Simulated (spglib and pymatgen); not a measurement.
The cell below is in an arbitrary setting: basis, origin, orientation and order of atoms are not standard.

```
Ba2Ca3Tl2(CuO3)4
1.0
   -1.94061    -1.94061    21.62518
    5.82183    -1.94061   -21.62518
    0.00000    -3.88122    43.25037
Ba Ca Cu O Tl
2 3 4 12 2
Direct
  0.03728   0.46614   0.95948
  0.09528   0.15214   0.58748
  0.79128   0.38414   0.12348
  0.34128   0.23414   0.42348
  0.56628   0.30914   0.27348
  0.39658   0.91924   0.05328
  0.73598   0.69904   0.49368
  0.17878   0.84664   0.19848
  0.95378   0.77164   0.34848
  0.89928   0.42014   0.55148
  0.67788   0.34634   0.69908
  0.59578   0.98564   0.92048
  0.73328   0.69814   0.99548
  0.25118   0.53744   0.81688
  0.53678   0.63264   0.62648
  0.23328   0.19814   0.99548
  0.88138   0.08084   0.73008
  0.17788   0.84634   0.69908
  0.95468   0.77194   0.84788
  0.45468   0.27194   0.84788
  0.39928   0.92014   0.55148
  0.73678   0.03264   0.82648
  0.39578   0.58564   0.72048
```

Task: Reduce this cell to its standard setting and name the space group.

Result: Tetragonal, point group 4/mmm, Pearson symbol tI46; the primitive cell holds 23 atoms. Sites, in one of the equivalent choices of origin:

Space group I4/mmm (No. 139); a = b = 3.8812 Å, c = 43.2504 Å, α = β = γ = 90.00°

```csv
atom,site,symmetry,x,y,z
Ba,4e,4mm,0.0000,0.0000,0.1570
Ca,4e,4mm,0.0000,0.0000,0.0750
Ca,2a,4/mmm,0.0000,0.0000,0.0000
Tl,4e,4mm,0.0000,0.0000,0.2765
Cu,4e,4mm,0.0000,0.0000,0.4625
Cu,4e,4mm,0.0000,0.0000,0.3899
O,8g,2mm.,0.0000,0.5000,0.1110
O,8g,2mm.,0.0000,0.5000,0.0372
O,4e,4mm,0.0000,0.0000,0.2283
O,4e,4mm,0.0000,0.0000,0.3235
```

Structure: Materials Project mp-556733, relaxed with DFT. Analysis: spglib and pymatgen, 0.01 Å.
